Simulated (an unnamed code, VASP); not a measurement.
**Ta2NCl2 (Ta2NCl2 MXene bilayer, AA): VASP beside the unnamed code**

Aim: how closely do two programs agree when they are given the same cell, functional and k mesh? Of the first pair: The structure shown is the start of the unnamed-code relaxation below; VASP solves that cell, so the two are compared at the walk's first step.

Calculated with the unnamed code; plane waves, with VASP 6.6.1 beside it; PBE with D3(BJ).

### Step 1. Starting point

The cell holds 10 atoms: 4 Cl, 4 Ta and 2 N. Its edges and angles: a = 3.155 Å, b = 3.155 Å, c = 54.236 Å, α = 90.0°, β = 90.0°, γ = 120.0°. Vacuum lies along c. The height across the vacuum is the one that the program set for its solve, not the one typed.

### Step 2. The unnamed code: relaxation, PBE with D3(BJ)

The unnamed code runs on its default PAW (the set named soft_2) files.

The two programs are compared at the cell with which this relaxation starts, whose forces are those of its first step.

input.yaml

```yaml
crystal:
  lattice:
    - [3.15458, 0.0, 0.0]
    - [-1.57729, 2.7319464183, 0.0]
    - [0.0, 0.0, 29.2179004546]
  atoms:
    - { symbol: Cl, position: [0.3333333333, 0.6666666667, 0.2395791584] }
    - { symbol: Ta, position: [0.6666666667, 0.3333333333, 0.3006636943], spin: 1.0 }
    - { symbol: "N", position: [0.0, 0.0, 0.3432647438] }
    - { symbol: Ta, position: [0.3333333333, 0.6666666667, 0.3858657932], spin: 1.0 }
    - { symbol: Cl, position: [0.6666666667, 0.3333333333, 0.4469503293] }
    - { symbol: Cl, position: [0.3333333333, 0.6666666667, 0.5530496707] }
    - { symbol: Ta, position: [0.6666666667, 0.3333333333, 0.6141342068], spin: -1.0 }
    - { symbol: "N", position: [0.0, 0.0, 0.6567352562] }
    - { symbol: Ta, position: [0.3333333333, 0.6666666667, 0.6993363057], spin: -1.0 }
    - { symbol: Cl, position: [0.6666666667, 0.3333333333, 0.7604208416] }
  periodic: [true, true, false]
magnetization:
  spin_polarized: true
kpoints:
  mp_grid: { grid: [12, 12, 1] }
hamiltonian:
  xc: pbe
  dispersion: d3bj
scf:
  occupations: { method: fermi_dirac, width: 0.05 }
relax:
  f_tol: 0.01
  max_steps: 90
  cell: {}
```

Launch:

```sh
$ dft run input.yaml --threads 4 --pin off --max-ram 8192MiB --backend cpu --events-out ev --progress --plain --runs-dir out
```

Numbers of over 12 decimals in the logs are rounded to 6 here.

Output:

```text
Warning: crystal.periodic: the lattice vector that does not repeat stood 0.000° off the slab's normal, 29.218 Å along it as the deck builds it. The run solves the slab on a vector along the normal, 54.236 Å long, with every atom where it was (on the deck's vector they left 14.00 Å outside them, and the widest stretch free of ions among them is 3.10 Å). A fractional position that the run reports is one of the run's ce [...]
crystal.periodic: the lattice vector that does not repeat stood 0.000° off the slab's normal, 29.218 Å along it as the deck builds it. The run solves the slab on a vector along the normal, 54.236 Å long, with every atom where it was (on the deck's vector they left 14.00 Å outside them, and the widest stretch free of ions among them is 3.10 Å). A fractional position that the run reports is one of the run's cell, which [...]
Engine: dft, aarch64-unknown-linux-gnu
Pseudopotentials: kind: paw
Pseudopotential: Cl, paw, valence charge 7, recommended cutoff 420 eV (normal), Cl.paw
Pseudopotential: Ta, paw, valence charge 13, recommended cutoff 420 eV (normal), Ta.paw
Pseudopotential: N, paw, valence charge 5, recommended cutoff 420 eV (normal), N.paw
Functional definition: PBE
  parameter kappa = 0.804
  parameter beta = 0.066725
  exchange = pbe_x(kappa = kappa, mu = beta*pi^2/3)
  correlation = pbe_c(beta = beta)
Crystal: 10 atoms, lattice volume = 467.412 Å³
Basis set: ecut = 420 eV, 9013 PW (Γ), exchange–correlation on 48×48×750 points (8 copies of the dense FFT grid, shifted against one another)
Bands: 57, of which v1, the nominal top of the filled ones, is band 45 counted from 1 (44 counted from 0)
Symmetry: 6 space group operations
Space group: P3m1 (ITA 156), of the structure as read, at distance tolerance 7.8e-5 Å
Magnetic group: BNS 164.87 (UNI 1317), of the structure as read, at distance tolerance 7.8e-5 Å
k-points: 19 of 144 (time reversal used)
[...]
preconditioner: auto → LDOS  [metal: Δε(μ)=0.045 eV  Ē_g=9.967 eV  σ=0.050 eV  W_gap=0.22  n_scr=32 (ndim 8)  ℏωp=13.6 eV  f_vac=0.647  D(μ)=3.81/eV (n_scr^D=20)]
spin=Collinear: LDOS preconditioning applied to the charge; magnetization (m = ρ↑ − ρ↓) channel mixes plain (no charge-response kernel on spin).
SCF iter   2: F=—  HF=-44826.017579 eV  |F-HF|=—  |Δ(HF+E_count)|=   2.46e-5  Δρ=2.80e-5 (↑2.80e-5 ↓2.80e-5)  dr2=3.86e-6  dr2_m=1.43e-6  M=0.000 μB ∫|m|=0.001 μB  β_m=0.58  ethr=5.04e-8  ⟨swp⟩=2.6  Hψ=3591  notcnv=0
SCF iter   3: F=—  HF=-44826.017581 eV  |F-HF|=—  |Δ(HF+E_count)|=   2.01e-6  Δρ=7.82e-6 (↑7.82e-6 ↓7.82e-6)  dr2=4.09e-7  dr2_m=1.32e-7  M=-0.000 μB ∫|m|=0.000 μB  β_m=0.59  ethr=4.29e-9  ⟨swp⟩=3.7  Hψ=5391  notcnv=0
SCF iter   4: F=—  HF=-44826.017582 eV  |F-HF|=—  |Δ(HF+E_count)|=   3.59e-7  Δρ=2.26e-6 (↑2.26e-6 ↓2.26e-6)  dr2=2.43e-8  dr2_m=1.09e-8  M=-0.000 μB ∫|m|=0.000 μB  β_m=0.66  ethr=4.55e-10  ⟨swp⟩=3.2  Hψ=4861  notcnv=0
SCF iter   5: F=—  HF=-44826.017582 eV  |F-HF|=—  |Δ(HF+E_count)|=   1.30e-7  Δρ=5.46e-7 (↑5.46e-7 ↓5.43e-7)  dr2=1.89e-9  dr2_m=4.46e-10  M=-0.000 μB ∫|m|=0.000 μB  β_m=0.73  ethr=2.70e-11  ⟨swp⟩=3.7  Hψ=5379  notcnv=0
SCF iter   6: F=-44826.017582 eV  HF=-44826.017582 eV  |F-HF|=3.25e-9  |Δ(HF+E_count)|=   1.99e-8  Δρ=1.26e-7 (↑1.26e-7 ↓1.26e-7)  dr2=9.86e-11  dr2_m=3.11e-11  M=-0.000 μB ∫|m|=0.000 μB  ethr=2.10e-12  ⟨swp⟩=2.9  Hψ=9827  notcnv=0
the starting moments were not kept: the SCF closed with an absolute magnetisation of 1.4e-5 μB, where they sum to 4 μB in size (4 sites). That is at most 0.1 of that sum. Measured as dr2_m measures the in/out step, that magnetisation stands 1.0e-11 eV from none, at or under the dr2_threshold of 9.7e-9 eV: it is no larger than a step whose dr2_m would equal this threshold.
SCF 9 converged in 6 iterations: F = -44826.017582 eV  dr2 = 9.86e-11
relax step   9: F+E_penalty+E_count = -44826.01758178 eV  Δ(F+E_penalty+E_count) = -1.226e-4 eV  max|allowed force component| = 1.024e-3 eV/Å  Δτ_max = 0.0024 Å  P = -0.002 N/m  Ω = 435.133 Å³  energy of the carried Pulay correction = +9.379e-5 eV  fix = [c, alpha, beta]  reactions: c -0.000 N/m  (6 SCF iters, dr2 threshold 9.66e-9 eV, accepted)
iter 1 solved again at ethr=1.66e-7 eV; its pass at ethr=3.10e-3 eV (dr2=1.49e-4 eV) is discarded
SCF iter   1: F=—  HF=-44826.017528 eV  |F-HF|=—  |Δ(HF+E_count)|=         —  Δρ=6.55e-7 (↑6.55e-7 ↓6.54e-7)  dr2=3.82e-9  dr2_m=3.72e-11  M=-0.000 μB ∫|m|=0.000 μB  β_m=0.65  ethr=1.66e-7  ⟨swp⟩=7.2  Hψ=26381  notcnv=0
eigensolver tolerance schedule: the retry pair's looser diagonalisation over-reported the residual by 39094.15 of it (diagonalisation noise at an unbounded share of the residual, at the tolerance the schedule requests for it); recorded, not acted on — ethr = c·dr2/N_el stays at c = 1.0e-1
spin=Collinear: LDOS preconditioning applied to the charge; magnetization (m = ρ↑ − ρ↓) channel mixes plain (no charge-response kernel on spin).
SCF iter   2: F=—  HF=-44826.017501 eV  |F-HF|=—  |Δ(HF+E_count)|=   2.66e-5  Δρ=4.28e-7 (↑4.28e-7 ↓4.28e-7)  dr2=3.51e-9  dr2_m=1.06e-11  M=-0.000 μB ∫|m|=0.000 μB  β_m=0.35  ethr=4.25e-12  ⟨swp⟩=8.3  Hψ=11835  notcnv=0
SCF iter   3: F=—  HF=-44826.017501 eV  |F-HF|=—  |Δ(HF+E_count)|=  6.33e-10  Δρ=3.13e-7 (↑3.12e-7 ↓3.13e-7)  dr2=7.79e-10  dr2_m=1.11e-11  M=0.000 μB ∫|m|=0.000 μB  β_m=0.68  ethr=3.90e-12  ⟨swp⟩=2.3  Hψ=2966  notcnv=0
SCF iter   4: F=—  HF=-44826.017501 eV  |F-HF|=—  |Δ(HF+E_count)|=   1.39e-9  Δρ=1.35e-7 (↑1.35e-7 ↓1.35e-7)  dr2=3.45e-10  dr2_m=1.54e-12  M=-0.000 μB ∫|m|=0.000 μB  β_m=0.65  ethr=1.00e-12  ⟨swp⟩=3.8  Hψ=5376  notcnv=0
SCF iter   5: F=—  HF=-44826.017501 eV  |F-HF|=—  |Δ(HF+E_count)|=  6.55e-11  Δρ=8.78e-8 (↑8.74e-8 ↓8.78e-8)  dr2=1.53e-10  dr2_m=3.44e-13  M=-0.000 μB ∫|m|=0.000 μB  β_m=0.79  ethr=1.00e-12  ⟨swp⟩=1.5  Hψ=2228  notcnv=0
SCF iter   6: F=—  HF=-44826.017501 eV  |F-HF|=—  |Δ(HF+E_count)|=  4.22e-10  Δρ=3.33e-8 (↑3.27e-8 ↓3.33e-8)  dr2=1.75e-11  dr2_m=7.61e-14  M=-0.000 μB ∫|m|=0.000 μB  β_m=0.90  ethr=1.00e-12  ⟨swp⟩=1.9  Hψ=2631  notcnv=0
SCF iter   7: F=-44826.017501 eV  HF=-44826.017501 eV  |F-HF|=1.16e-10  |Δ(HF+E_count)|=  4.22e-10  Δρ=9.67e-9 (↑7.87e-9 ↓9.67e-9)  dr2=1.96e-12  dr2_m=2.03e-14  M=-0.000 μB ∫|m|=0.000 μB  ethr=1.00e-12  ⟨swp⟩=8.9  Hψ=14600  notcnv=0
the starting moments were not kept: the SCF closed with an absolute magnetisation of 4.7e-7 μB, where they sum to 4 μB in size (4 sites). That is at most 0.1 of that sum. Measured as dr2_m measures the in/out step, that magnetisation stands 1.0e-14 eV from none, at or under the dr2_threshold of 1.6e-11 eV: it is no larger than a step whose dr2_m would equal this threshold.
SCF 10 converged in 7 iterations: F = -44826.017501 eV  dr2 = 1.96e-12
relax step  10: F+E_penalty+E_count = -44826.01750117 eV  Δ(F+E_penalty+E_count) = +8.061e-5 eV  max|allowed force component| = 1.023e-3 eV/Å  Δτ_max = 0.0000 Å  P = -0.003 N/m  Ω = 435.133 Å³  fix = [c, alpha, beta]  reactions: c -0.000 N/m  stress off target by 3.26e-3 N/m on what of the cell is left free  SCF on the basis re-selected at this cell (its energy is not comparable with the rows above)  (7 SCF iters)
basis re-selected at this cell: Δ(F+E_penalty+E_count) = +8.061e-5 eV, ΔP = -0.001 N/m vs the last step (what re-selecting the basis moved, of the pressure what is left beyond the Pulay correction that the steps carried, after the strain that the cell walked since its last selection, with what the two solves' SCF thresholds leave and, on support functions, any second-order correction that the steps lacked; it is no m [...]
SCF converged after 7 iterations
Magnetization: -0.0000 μB (45.0000 up, 45.0000 down)
Absolute magnetization: 0.0000 μB (∫|ρ↑−ρ↓|, with the PAW one-centre terms)
Spin contamination: 0.0000 ħ² per cell (⟨S²⟩ above its minimum at these occupations)
Per-site moments (μB) at R_I (Å): [(-3.7251610868855034e-9, 1.051979), (3.5346114288705814e-8, 0.915981), (9.515766757484416e-9, 0.915584), (-1.9630196489180986e-8, 0.915584), (-4.6075200804984974e-10, 1.049966), (3.710867566346802e-9, 1.049966), (9.745471710323722e-9, 0.915584), (8.556398583420245e-9, 0.915584), (-4.157651438155966e-8, 0.915981), (4.758239582721419e-9, 1.051979)]
Free energy (F): -44826.017501 eV
Harris-Foulkes:  -44826.017501 eV  (|F-HF|=1.16e-10)
Internal energy: -44825.985610 eV  (E = F + TS)
E sigma→0 (E₀):  -44826.001555 eV
Entropy (-TS):   -0.031892 eV (-3.189 meV/atom)
Fermi energy:    -3.601019 eV
--- Per-component energies (eV) ---
  E_band       = -2192.396261
  E_kinetic    = 2388.683646
  E_local      = -698371.622312  (includes V_loc(G=0)·N_el)
  E_nonlocal   = 263.763657
  E_hartree    = 347735.605145
  E_xc         = -1428.242530
  E_vxc        = -1465.363387  (∫ρ·V_xc dr)
  E_paw        = -36479.036997  (= ΣΔE_a)
  E_vpaw       = -479.068921  (= ΣTr[D̂ρ^β])
  E_aug_tail   = 0.001141  (compensation charges beyond the density's cutoff)
  E_ewald      = 341068.527601
  E_disp       = -3.664962  (pairwise vdW)
  E_smearing   = -0.031892  (= −TS)
  E_closure    = -0.000000  (closes the sum)
  Σ components = -44826.017501   (vs F -44826.017501, Δ=0.00e0)
--- Forces (eV/Å), atoms counted from 1 ---
  atom   1  Cl     0.00000000    -0.00000000    -0.00035690
  atom   2  Ta     0.00000000    -0.00000000     0.00024675
  atom   3  N      0.00000000    -0.00000000    -0.00102295
  atom   4  Ta    -0.00000000     0.00000000     0.00025408
  atom   5  Cl     0.00000000     0.00000000     0.00015235
  atom   6  Cl     0.00000000     0.00000000    -0.00015216
  atom   7  Ta     0.00000000     0.00000000    -0.00025364
  atom   8  N      0.00000000     0.00000000     0.00102191
  atom   9  Ta     0.00000000     0.00000000    -0.00024605
  atom  10  Cl     0.00000000     0.00000000     0.00035666
  max |Σ_I F_I| component: 4.91e-8 eV/Å
--- 2D stress c σ (N/m, compression-positive) ---
       -0.003258      -0.000000      -0.000000
       -0.000000      -0.003258      -0.000000
       -0.000000      -0.000000      -0.000000
  P = ½ c Tr σ = -0.0033 N/m
--- Relaxed structure (8 steps of the walk, 8 accepted, 2 SCFs on fresh bases) ---
  F+E_penalty+E_count = -44826.01750117 eV   max|allowed force component| = 1.023e-3 eV/Å   (the final SCF, on the basis selected at the relaxed cell)
  cell:  # Å, volume = 435.1329 Å³
    - [3.043705, 0, 0]
    - [-1.521853, 2.635926, 0]
    - [0, 0, 54.235801]
  atoms:
    - { symbol: Cl, position: [0.333333, 0.666667, 0.123057] }
    - { symbol: Ta, position: [0.666667, 0.333333, 0.157134] }
    - { symbol: N, position: [-3.511795754949701e-18, 0, 0.182164] }
    - { symbol: Ta, position: [0.333333, 0.666667, 0.207165] }
    - { symbol: Cl, position: [0.666667, 0.333333, 0.241117] }
    - { symbol: Cl, position: [0.333333, 0.666667, 0.297603] }
    - { symbol: Ta, position: [0.666667, 0.333333, 0.331555] }
    - { symbol: N, position: [3.511797391525554e-18, 0, 0.356556] }
    - { symbol: Ta, position: [0.333333, 0.666667, 0.381586] }
    - { symbol: Cl, position: [0.666667, 0.333333, 0.415662] }
```

Run time: 5.1 min. Hardware: 4 threads of Arm Neoverse V2, shared host; peak memory 1.3 GiB.

Reading the cycles: dr2 is the Hartree energy of the density residual (eV), the measure of convergence; HF is the Harris–Foulkes estimate of the energy, which meets the free energy F at convergence.

[end of part 1 of 2]

[Lines on the potential files, build, host, timing and source positions are cut from VASP's logs without a mark.]

[Logs are printed without paths, hosts, clocks, repeated set-up lines and the standing remarks that a program may print on its own settings, such as how far it seeks lower states.]

[Hosts, paths, dates, database ids (printed as entryN), source tags and the programs' standing remarks are cut or masked in the printed files.]

[VASP runs that did not converge can be left out without a line of their own.]
